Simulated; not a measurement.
# Stack of Sc2NF2 MXene under Ti2CO2 MXene, shifted by a third of the diagonal in a perpendicular field, part 2 of 3

What dipole does a perpendicular field induce in the stack of Sc2NF2 MXene under Ti2CO2 MXene, shifted by a third of the diagonal? A positive field points along +c.

Plane-wave DFT, RPBE-D3(BJ), built-in PAW.

So far. Step 2 (Relaxation): The lattice constant a goes from 3.127 to 2.985 Å.

## Step 3: Atoms held, field 0

A sawtooth potential applies the field, turning back in the middle of the vacuum. With the dipole correction the typed value is the field outside the slab. The induced dipole is small, so the SCF threshold is tight.

The cell differs from the one that the last finished run ended in (c 47.847 → 30.130 Å).

The input, input.yaml:

```yaml
crystal:
  lattice:
    - [2.9854393905, 0.0, 0.0]
    - [-1.4927196953, 2.5854663537, 0.0]
    - [0.0, 0.0, 30.1300640223]
  atoms:
    - { symbol: F, position: [0.3333333333, 0.6666666667, 0.2987049743] }
    - { symbol: Sc, position: [0.6666666667, 0.3333333333, 0.3412013015] }
    - { symbol: "N", position: [0.0, 0.0, 0.3815053772] }
    - { symbol: Sc, position: [0.3333333333, 0.6666666667, 0.4219792377] }
    - { symbol: F, position: [0.6666666667, 0.3333333333, 0.463294777] }
    - { symbol: O, position: [0.6666666667, 0.3333333333, 0.5561634124] }
    - { symbol: Ti, position: [0.0, 0.0, 0.587785108] }
    - { symbol: C, position: [0.3333333333, 0.6666666667, 0.6287498468] }
    - { symbol: Ti, position: [0.6666666667, 0.3333333333, 0.6700360287] }
    - { symbol: O, position: [0.0, 0.0, 0.7012950257] }
kpoints:
  mp_grid: { grid: [18, 18, 1] }
  band_path:
    path: [[0, 0, 0], [0.5, 0, 0], [0.33333333, 0.33333333, 0], [0, 0, 0]]
    npoints: 16
hamiltonian:
  xc: rpbe
  dispersion: d3bj
scf:
  occupations: { method: fermi_dirac, width: 0.05 }
  convergence: { dr2_threshold: 1.0e-10 }
efield:
  axis: 3
  dipole_correction: true
  ramp_position: 0.97
  ramp_width: 0.06
  amplitude: 0
output:
  dos: { projected: true, e_range: [-6, 5] }
  bader: true
  write_potential: true
  write_density: true
  volumetric_format: npy
  elf: true
```

On the command line:

```sh
$ dft run input.yaml --threads 4 --pin off --max-ram 6144MiB --backend cpu --events-out ev --progress --plain --runs-dir out
```

Numbers of over 12 decimals in the logs are rounded to 6 here.

Output:

```text
[...]
Crystal: 10 atoms, lattice volume = 232.567 Å³
Basis set: ecut = 420 eV, 4421 PW (Γ)
Bands: 51, of which v1, the nominal top of the filled ones, is band 41 counted from 1 (40 counted from 0)
Symmetry: 6 space group operations
[...]
k-points: 37 of 324 (time reversal used)
[...]
SCF iter   1: F=—  HF=-12712.781661 eV  |F-HF|=—  |Δ(HF+E_count)|=         —  Δρ=1.40e-2  dr2=1.76e1  ethr=1.77e-3  p=-0.128 e·Å  D=-9.94e-2 V/Å  ΔV_dip=2.99 eV  dr2_dipole=7.88e0  V_vac-E_F(+/−)=6.81/3.82 eV  ⟨swp⟩=7.1  Hψ=8334  notcnv=0  defer=2
efield: sawtooth ramp at fractional position 0.9700 (set: `efield.ramp_position`, or a place that a band, a saddle search or an elastic batch's reference lends), width 0.0600; the density the first Hamiltonian is built on has a dipole p = -0.128 e·Å; the dipole correction subtracts the counter field D = -9.94e-2 V/Å, which shifts the + side's vacuum level by +2.99 eV against the − side's; the planar-averaged density in the ramp window peaks in size at 2.2e-5 e/Å³
[...]
SCF iter   2: F=—  HF=-12712.449799 eV  |F-HF|=—  |Δ(HF+E_count)|=   3.32e-1  Δρ=5.31e-3  dr2=8.98e-1  ethr=1.77e-3  p=-0.109 e·Å  D=-8.45e-2 V/Å  ΔV_dip=2.55 eV  dr2_dipole=4.12e-1  V_vac-E_F(+/−)=6.71/4.17 eV  ⟨swp⟩=2.0  Hψ=2443  notcnv=0  defer=93
[...]
SCF iter  18: F=-12712.385532 eV  HF=-12712.385532 eV  |F-HF|=8.73e-11  |Δ(HF+E_count)|=  4.55e-11  Δρ=1.54e-7  dr2=7.85e-11  ethr=1.00e-12  p=-0.061 e·Å  D=-4.74e-2 V/Å  ΔV_dip=1.43 eV  dr2_dipole=2.27e-11  V_vac-E_F(+/−)=5.82/4.39 eV  ⟨swp⟩=12.1  Hψ=7426  notcnv=0
SCF 1 converged in 18 iterations: F = -12712.385532 eV  dr2 = 7.85e-11
[...]
NSCF: frozen V_eff on 49 k-points
efield: sawtooth ramp at fractional position 0.9700 (kept from the solve that this one continues, or follows in the run), width 0.0600; the density the first Hamiltonian is built on has a dipole p = -0.061 e·Å; the dipole correction subtracts the counter field D = -4.74e-2 V/Å, which shifts the + side's vacuum level by +1.43 eV against the − side's; the planar-averaged density in the ramp window peaks in size at 3.7e-6 e/Å³
WARN: The output density's exchange-correlation potential varies sharply where the density is thin. Do not read a vacuum level from v_tot or v_xc, or from such a field of the output density. On a cell that repeats whose density bears no net charge and no dipole along the vacuum's axis use v_es (v_loc + v_h of the components); under efield.dipole_correction with no amplitude use v_es + v_field, which holds any externa [...]
SCF converged after 18 iterations
Free energy (F): -12712.385532 eV
[...]
Internal energy: -12712.371518 eV  (E = F + TS)
E sigma→0 (E₀):  -12712.378525 eV
Entropy (-TS):   -0.014014 eV (-1.401 meV/atom)
Fermi energy:    2.993985 eV
Dipole field:    D = -0.047401 V/Å  (p = -0.060922 e·Å, saw-weighted, corrected)
Work function:   Φ+ = 5.8186 eV   Φ− = 4.3904 eV
Levels:          The Fermi level and band energies are counted from a zero that moves with the ramp; work functions are not
[...]
--- Band table (eV; the first three rows and the last of 37) ---
  k-point 0: bands = [... 37 lower, 1.7270, 2.5870, 2.5870, 3.4817, 3.4817, 3.9278, 4.3042, 4.3042, ... 6 higher]
  k-point 1: bands = [... 37 lower, 1.7867, 2.2086, 2.3499, 3.6279, 3.7181, 3.9442, 4.2107, 4.3348, ... 6 higher]
  k-point 2: bands = [... 37 lower, 1.4751, 1.8890, 1.9451, 3.6315, 3.7767, 4.0762, 4.2113, 4.4735, ... 6 higher]
  k-point 36: bands = [... 37 lower, -0.3909, -0.1036, -0.0525, 4.2195, 4.5300, 4.5979, 4.6276, 5.0561, ... 6 higher]
--- Bader charges: 10 sites ---
  site symbol  charge [e]  shift [e]
     0      F     -0.7781     0.0000
     1     Sc      1.7282     0.0008
     2      N     -1.8928     0.0016
     3     Sc      1.7421     0.0008
     4      F     -0.7700     0.0001
     5      O     -1.1295     0.0017
     6     Ti      1.9805     0.0015
     7      C     -1.7524     0.0003
     8     Ti      1.9865     0.0016
     9      O     -1.1144     0.0018
  estimated error of the sums over rays = 7.4e-4 e
```

Elapsed: 61 s, on 4 threads of Arm Neoverse V1, shared host; peak memory 0.92 GiB.

Numbers from this step:

```yaml
energy_at_zero_smearing: -12712.3785 eV
work_function_upper_face: 5.819 eV
work_function_lower_face: 4.390 eV
dipole_along_the_normal: -0.06092 e·Å
step_between_the_vacuum_levels: 1.428 eV
```

Running mean over a fixed 2.7 Å (it still follows the layers) of the planar mean; the ramp of the sawtooth is left out. Table of electron's electrostatic potential energy less the Fermi level by z:

```csv
z (Å),electron's electrostatic potential energy less the Fermi level (eV)
4,4.39
5,4.39
6,4.39
7,4.24
8,0.996
9,-5.22
10,-10.6
11,-11.7
12,-11.6
13,-10.6
14,-5.03
15,0.941
16,-0.815
17,-6.94
18,-10.5
19,-10.2
20,-10.4
21,-6.24
22,0.517
23,5.40
24,5.81
25,5.82
26,5.82
```

The density of states has structure finer than the step of the table below, so its rows give means over 0.2 eV, whole bins alone (the curve runs from -6 to 1.99 eV). Peaks (eV: height): -5.53: 15.9, -5.34: 14.1, -4.95: 11.1, -4.68: 31.1, -4.07: 17.0, 1.69: 19.0, 1.94: 17.6.

Density of states against energy, zero at the Fermi level; means over each step:

energy (eV), density of states (states/eV a cell) and a bar:
```
     -5.8        4.1 ######
     -5.6        4.7 #######
     -5.4        9.0 ##############
     -5.2        6.7 ##########
     -5.0        6.3 #########
     -4.8        7.8 ############
     -4.6       18.2 ##############################
     -4.4        8.1 #############
     -4.2        8.8 ##############
     -4.0        7.6 ############
     -3.8        3.3 ####
     -3.6        2.1 ##
     -3.4        1.9 ##
     -3.2        2.9 ####
     -3.0        3.5 #####
     -2.8        1.9 ##
     -2.6        1.9 ##
     -2.4        2.1 ##
     -2.2        2.8 ###
     -2.0        4.6 #######
     -1.8        1.6 #
     -1.6        1.2 #
     -1.4        1.1 
     -1.2        1.4 #
     -1.0        1.4 #
     -0.8        1.0 
     -0.6        1.0 
     -0.4        0.9 
     -0.2        0.9 
      0.0        1.3 #
      0.2        2.4 ###
      0.4        3.3 ####
      0.6        4.6 ######
      0.8        2.5 ###
      1.0        2.8 ###
      1.2        2.8 ###
      1.4        3.2 ####
      1.6        7.0 ###########
      1.8        8.4 #############
```

Projected DOS per atom over height of the atomic layer and energy from the Fermi level. Layers: F Sc N Sc F O Ti C Ti O from below.

Ten even steps from '0' (0.00 states/eV) to '9' (4.08 states/eV), each cell a mean:
```
0101008080
0101002020
0201001010
0000002020
0101001010
0101000000
0000000000
0000000000
0000000000
0000000100
0000000200
0000011311
0000000100
0000010201
0000011101
0010000000
0040030004
0030062125
0292142113
0020031113
0040041014
0000021111
```
Columns: height of the atomic layer (Å) from 9 to 21.1 (not evenly spaced); rows upwards: energy from the Fermi level (eV) from -5.96 to 1.96.

The electronic bands at the labelled points (eV, zero at the Fermi level):

```csv
point,band 37,band 38,band 39,band 40,band 41,band 42,band 43,band 44
Γ,-3.61,-1.27,-0.41,-0.41,0.49,0.49,0.93,1.31
halfway,-3.85,-3.13,-1.81,-1.57,-0.21,0.35,1.47,1.89
M,-3.94,-3.76,-1.98,-1.87,-1.18,0.01,1.65,2.17
halfway,-4.14,-3.61,-2.84,-2.31,-0.13,0.73,1.69,1.96
K,-4.06,-3.38,-3.10,-3.05,1.23,1.54,1.60,1.63
halfway,-3.89,-3.06,-2.59,-1.76,0.47,0.69,0.84,1.52
Γ,-3.61,-1.27,-0.41,-0.41,0.49,0.49,0.93,1.31
```

ELF in the ca plane at fractional y = 0.333, with atoms of Sc and F and O and Ti within 0.2 Å of it. It is the smooth field of the valence electrons, not physical close to the nuclei.

Ten even steps from '0' (0.00) to '9' (0.83), each cell a mean:
```
00012115762242102699610389973125423542221000
00000058576122116989930599797212136465000000
00000067157112127868940598488311035146100000
00000048775122115999830499896212226564000000
00012214642342101588510278852125533432332000
00246630114772121022100023211137863125764100
00257751137872242000000000002237984237875200
00146520114762121133100134311127862114764100
```
Columns run along c (16.0 Å, from fractional 0.24 to 0.78 of the cell), rows up along a (3.0 Å). Atoms in or near the plane, at fractional coordinates: Sc at (0.34, 0.67), F at (0.46, 0.67), O at (0.56, 0.67), Ti at (0.67, 0.67).

Valence density in the ca plane at fractional y = 0.333, with atoms of Sc and F and O and Ti within 0.2 Å of it. It is the smooth field of the valence electrons, not physical close to the nuclei.

Values in units of 1e0 e/Å³, 5 rows by 16 columns, each cell a mean:
```
0.0 0.0 0.0 0.0 0.0 0.0 0.0 0.1 2.3 1.1 0.2 0.3 2.1 0.2 0.5 1.8
0.0 0.0 0.0 0.0 0.0 0.0 0.0 0.2 5.4 2.7 0.1 0.7 8.6 0.5 1.3 5.1
0.0 0.0 0.0 0.0 0.0 0.0 0.0 0.1 2.3 1.1 0.2 0.3 2.1 0.2 0.5 1.8
0.0 0.0 0.0 0.0 0.0 0.0 0.0 0.3 0.2 0.4 0.5 0.4 0.1 0.0 0.1 0.3
0.0 0.0 0.0 0.0 0.0 0.0 0.0 0.3 0.2 0.4 0.5 0.4 0.1 0.0 0.1 0.3
```
Columns run along c (16.0 Å, from fractional 0.05 to 0.59 of the cell), rows up along a (3.0 Å). Atoms in or near the plane, at fractional coordinates: Sc at (0.34, 0.67), F at (0.46, 0.67), O at (0.56, 0.67).

Electrostatic potential energy in the ca plane at fractional y = 0.333, with atoms of Sc and F and O and Ti within 0.2 Å of it. With pseudopotentials it is smooth inside the atoms' cores, unlike the true potential.

Ten even steps from '0' (-43 eV) to '9' (8 eV), each cell a mean:
```
86435788877876899999767888887434689999999999
73001588888720389996104889884211379999999999
62000478888600179995002899874111378999999999
74001588888731489997215888885212479999999999
86545788877877899999877778887545789999999999
88778888766788999999987667888878899999999999
88888888755688999999986557888888899999999999
88777888766788999999987667888777899999999999
```
Columns run along c (16.0 Å, from fractional 0.31 to 0.84 of the cell; values clipped at the 3rd and 97th percentile), rows up along a (3.0 Å). Atoms in or near the plane, at fractional coordinates: Sc at (0.34, 0.67), F at (0.46, 0.67), O at (0.56, 0.67), Ti at (0.67, 0.67).

The work function of the upper face is 5.82 eV.

## Step 4: Atoms held, field 0.03 V/Å

Edit input.yaml of step 3 so:

```diff
@@ -32,6 +32,4 @@
   ramp_width: 0.06
-  amplitude: 0
+  amplitude: 0.03
 output:
-  dos: { projected: true, e_range: [-6, 5] }
-  bader: true
   write_potential: true
@@ -39,2 +37 @@
   volumetric_format: npy
-  elf: true
```

Output:

```text
[...]
Crystal: 10 atoms, lattice volume = 232.567 Å³
Basis set: ecut = 420 eV, 4421 PW (Γ)
Bands: 51, of which v1, the nominal top of the filled ones, is band 41 counted from 1 (40 counted from 0)
Symmetry: 6 space group operations
[...]
k-points: 37 of 324 (time reversal used)
[...]
k-point 0: bands = [... 37 lower, 1.7335, 2.5925, 2.5925, 3.4868, 3.4868, 3.9298, 4.3068, 4.3068, ... 6 higher]
  k-point 1: bands = [... 37 lower, 1.7931, 2.2141, 2.3553, 3.6331, 3.7233, 3.9462, 4.2132, 4.3403, ... 6 higher]
  k-point 2: bands = [... 37 lower, 1.4805, 1.8952, 1.9505, 3.6369, 3.7790, 4.0815, 4.2134, 4.4788, ... 6 higher]
  k-point 36: bands = [... 37 lower, -0.3857, -0.0986, -0.0449, 4.2247, 4.5319, 4.6022, 4.6341, 5.0581, ... 6 higher]
[key lines of the parts left out:]
SCF converged after 16 iterations
Free energy (F): -12712.383949 eV
Fermi energy:    2.997211 eV
Dipole field:    D = -0.034757 V/Å  (p = -0.044671 e·Å, saw-weighted, corrected)
```

Elapsed: 42 s, on 4 threads; peak memory 0.88 GiB.

The dipole is -0.0447 e·Å, 0.0163 e·Å from its value without field.

## Step 5: Single point, field -0.03 V/Å

Edit input.yaml of step 4 so:

```diff
@@ -32,3 +32,3 @@
   ramp_width: 0.06
-  amplitude: 0.03
+  amplitude: -0.03
 output:
```

Output:

```text
[...]
Crystal: 10 atoms, lattice volume = 232.567 Å³
Basis set: ecut = 420 eV, 4421 PW (Γ)
Bands: 51, of which v1, the nominal top of the filled ones, is band 41 counted from 1 (40 counted from 0)
Symmetry: 6 space group operations
[...]
k-points: 37 of 324 (time reversal used)
[...]
k-point 0: bands = [... 37 lower, 1.7206, 2.5815, 2.5815, 3.4765, 3.4765, 3.9257, 4.3016, 4.3016, ... 6 higher]
  k-point 1: bands = [... 37 lower, 1.7803, 2.2032, 2.3445, 3.6226, 3.7129, 3.9422, 4.2081, 4.3293, ... 6 higher]
  k-point 2: bands = [... 37 lower, 1.4698, 1.8827, 1.9398, 3.6261, 3.7744, 4.0709, 4.2092, 4.4682, ... 6 higher]
  k-point 36: bands = [... 37 lower, -0.3961, -0.1087, -0.0600, 4.2142, 4.5280, 4.5936, 4.6212, 5.0540, ... 6 higher]
[key lines of the parts left out:]
SCF converged after 16 iterations
Free energy (F): -12712.387603 eV
Fermi energy:    2.990701 eV
Dipole field:    D = -0.060038 V/Å  (p = -0.077164 e·Å, saw-weighted, corrected)
```

Run time: 41 s. Hardware: 4 threads; peak memory 0.88 GiB.

The dipole is -0.0772 e·Å, -0.0162 e·Å from its value without field.

## Step 6: Atoms held, field 0.15 V/Å

Edit input.yaml of step 5 so:

```diff
@@ -32,3 +32,3 @@
   ramp_width: 0.06
-  amplitude: -0.03
+  amplitude: 0.15
 output:
```

Output:

```text
[...]
Crystal: 10 atoms, lattice volume = 232.567 Å³
Basis set: ecut = 420 eV, 4421 PW (Γ)
Bands: 51, of which v1, the nominal top of the filled ones, is band 41 counted from 1 (40 counted from 0)
Symmetry: 6 space group operations
[...]
k-points: 37 of 324 (time reversal used)
[...]
k-point 0: bands = [... 37 lower, 1.7595, 2.6145, 2.6145, 3.5076, 3.5076, 3.9370, 4.3165, 4.3165, ... 6 higher]
  k-point 1: bands = [... 37 lower, 1.8188, 2.2361, 2.3771, 3.6543, 3.7444, 3.9535, 4.2227, 4.3623, ... 6 higher]
  k-point 2: bands = [... 37 lower, 1.5023, 1.9205, 1.9720, 3.6586, 3.7875, 4.1028, 4.2211, 4.5001, ... 6 higher]
  k-point 36: bands = [... 37 lower, -0.3648, -0.0781, -0.0146, 4.2458, 4.5387, 4.6195, 4.6601, 5.0656, ... 6 higher]
[key lines of the parts left out:]
SCF converged after 16 iterations
Free energy (F): -12712.382485 eV
Fermi energy:    3.009499 eV
Dipole field:    D = 0.015767 V/Å  (p = 0.020264 e·Å, saw-weighted, corrected)
```

It took 41 s on 4 threads; peak memory 0.88 GiB; 2.7 min of CPU time.

The dipole is 0.0203 e·Å, 0.0812 e·Å from its value without field.

## Step 7: Single point, field 0.25 V/Å

Edit input.yaml of step 6 so:

```diff
@@ -32,3 +32,3 @@
   ramp_width: 0.06
-  amplitude: 0.15
+  amplitude: 0.25
 output:
```

Output:

```text
[...]
Crystal: 10 atoms, lattice volume = 232.567 Å³
Basis set: ecut = 420 eV, 4421 PW (Γ)
Bands: 51, of which v1, the nominal top of the filled ones, is band 41 counted from 1 (40 counted from 0)
Symmetry: 6 space group operations
[...]
k-points: 37 of 324 (time reversal used)
[...]
k-point 0: bands = [... 37 lower, 1.7814, 2.6332, 2.6332, 3.5252, 3.5252, 3.9421, 4.3237, 4.3237, ... 6 higher]
  k-point 1: bands = [... 37 lower, 1.8405, 2.2546, 2.3955, 3.6722, 3.7622, 3.9586, 4.2296, 4.3809, ... 6 higher]
  k-point 2: bands = [... 37 lower, 1.5206, 1.9418, 1.9903, 3.6769, 3.7937, 4.1208, 4.2266, 4.5182, ... 6 higher]
  k-point 36: bands = [... 37 lower, -0.3471, -0.0607, 0.0112, 4.2637, 4.5434, 4.6342, 4.6821, 5.0709, ... 6 higher]
[key lines of the parts left out:]
SCF converged after 16 iterations
Free energy (F): -12712.387214 eV
Fermi energy:    3.018855 eV
Dipole field:    D = 0.057823 V/Å  (p = 0.074317 e·Å, saw-weighted, corrected)
```

Elapsed: 42 s, on 4 threads; peak memory 0.87 GiB; 2.7 min of CPU time.

The dipole is 0.0743 e·Å, 0.135 e·Å from its value without field.

## Step 8: Atoms held, field -0.25 V/Å

Edit input.yaml of step 7 so:

```diff
@@ -32,4 +32,6 @@
   ramp_width: 0.06
-  amplitude: 0.25
+  amplitude: -0.25
 output:
+  dos: { projected: true, e_range: [-6, 5] }
+  bader: true
   write_potential: true
@@ -37 +39,2 @@
   volumetric_format: npy
+  elf: true
```

Output:

```text
[...]
Crystal: 10 atoms, lattice volume = 232.567 Å³
Basis set: ecut = 420 eV, 4421 PW (Γ)
Bands: 51, of which v1, the nominal top of the filled ones, is band 41 counted from 1 (40 counted from 0)
Symmetry: 6 space group operations
[...]
k-points: 37 of 324 (time reversal used)
[...]
--- Bader charges: 10 sites ---
  site symbol  charge [e]  shift [e]
     0      F     -0.7735     0.0000
     1     Sc      1.7334     0.0008
     2      N     -1.8922     0.0016
     3     Sc      1.7422     0.0008
     4      F     -0.7700     0.0001
     5      O     -1.1296     0.0017
     6     Ti      1.9800     0.0015
     7      C     -1.7528     0.0003
     8     Ti      1.9849     0.0016
     9      O     -1.1225     0.0018
  estimated error of the sums over rays = 7.2e-4 e
[key lines of the parts left out:]
SCF converged after 15 iterations
Free energy (F): -12712.417695 eV
Fermi energy:    2.965071 eV
Dipole field:    D = -0.152830 V/Å  (p = -0.196424 e·Å, saw-weighted, corrected)
```

Elapsed: 61 s, on 4 threads; peak memory 0.91 GiB; 4 min of CPU time.

The dipole is -0.196 e·Å, -0.136 e·Å from its value without field.

## Step 9: Response, atoms held

This step: plane-wave DFT, RPBE-D3(BJ), built-in PAW; response to a field along the normal, atoms held.

The dipoles give the slope, and the difference of two potentials shows where the field is screened.

Numbers from this step:

```yaml
equivalent_conductor_thickness_p_eps_0ae: 12.70 Å
distance_between_the_outer_atoms: 12.13 Å
```

The dipole of the cell by applied field:

```csv
applied field (V/Å),dipole of the cell (e·Å)
-0.250,-0.196
-0.030,-0.0772
0.000,-0.0609
0.030,-0.0447
0.150,0.0203
0.250,0.0743
```

Local field over the applied field, running mean. From the potentials at -0.03 and 0.03 V/Å; running mean over 2.5 Å. Local field over applied field against z:

```csv
z (Å),local field over applied field
5,1.000
6,0.996
7,0.950
8,0.741
9,0.461
10,0.206
11,0.0727
12,0.00661
13,0.00231
14,0.00155
15,0.00238
16,0.00526
17,0.00974
18,0.0103
19,0.0236
20,0.0672
21,0.263
22,0.607
23,0.900
24,0.989
25,0.999
```

The induced electron density oscillates, so the rows of the table below give means over windows of 1 Å about each position, cut where the curve ends. Its maxima inside the range that stand out by 2 % of the span (Å: e/Å³ per V/Å): 8.4: 0.00347, 9.1: 0.00155, 10.3: 0.00203, 12.7: 1.7e-4, 16.7: 7.8e-5, 18.1: 2.3e-4, 20.4: 3.3e-5, 21.2: -0.00132. Its minima: 8.9: 0.00113, 9.6: -8.7e-5, 12.0: -1.7e-4, 16.5: -1.2e-4, 17.0: -1.4e-4, 19.5: -4.6e-4, 20.9: -0.00186, 21.8: -0.00404.

Electrons, planar mean, per unit field. The induced electron density by z; means over each step:

```csv
z (Å),induced electron density (e/Å³ per V/Å)
5,9.2e-7
6,1.7e-5
7,2.6e-4
8,0.00214
9,0.00153
10,0.00108
11,4.8e-4
12,-3.3e-5
13,3.8e-5
14,-5.2e-6
15,1.8e-6
16,-3.8e-5
17,-3.0e-5
18,6.7e-5
19,-1.8e-4
20,-1.5e-4
21,-0.00156
22,-0.00301
23,-5.7e-4
24,-5.4e-5
25,-3.9e-6
```

By hand: between -0.03 and 0.03 V/Å the dipole changes by 0.03249 e·Å, a slope of 0.5415 e·Å²/V. A perfect conductor of thickness t has p = ε₀AEt, so t = 180.95 × 0.5415 / 7.719 = 12.70 Å (e/ε₀ = 180.95 V·Å, A in Å²).

The induced dipole is that of a conductor 12.70 Å thick.

(Part 2 of 3 ends here.)

[Logs are printed without paths, hosts, clocks, repeated set-up lines and the standing remarks that a program may print on its own settings, such as how far it seeks lower states.]

[Hosts, paths, dates, database ids (printed as entryN), source tags and the programs' standing remarks are cut or masked in the printed files.]

[Maps of the electrostatic potential energy from the program leave out the sawtooth potential of an applied field or a dipole correction, so their vacuum need not be flat; planar profiles and work functions include it.]

[The density of states shown here was stored with 400 of the rows of the run's finer table, so its peaks can read low, often by over a quarter, or be missed, and its means over a window can be off by a tenth or more.]
